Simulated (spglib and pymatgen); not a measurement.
## TaV2: one structure

```yaml
crystal:
  lattice:
    - [0.00000, 3.55389, 3.55389]
    - [3.55389, 0.00000, 3.55389]
    - [3.55389, 3.55389, 0.00000]
  atoms:
    - { symbol: Ta, position: [0.00000, 0.00000, 0.00000] }
    - { symbol: Ta, position: [0.25000, 0.25000, 0.25000] }
    - { symbol: V, position: [0.62500, 0.62500, 0.12500] }
    - { symbol: V, position: [0.62500, 0.12500, 0.62500] }
    - { symbol: V, position: [0.62500, 0.62500, 0.62500] }
    - { symbol: V, position: [0.12500, 0.62500, 0.62500] }
```

Convert this structure to an XYZ file.


```xyz
6
Lattice="0.0000 3.5539 3.5539 3.5539 0.0000 3.5539 3.5539 3.5539 0.0000" Properties=species:S:1:pos:R:3 pbc="T T T"
Ta     0.0000     0.0000     0.0000
Ta     1.7769     1.7769     1.7769
V      2.6654     2.6654     4.4424
V      2.6654     4.4424     2.6654
V      4.4424     4.4424     4.4424
V      4.4424     2.6654     2.6654
```

The structure is the DFT-relaxed one (GGA, GGA+U or r2SCAN) of Materials Project entry mp-567276. By spglib and pymatgen, symprec 0.01 Å.
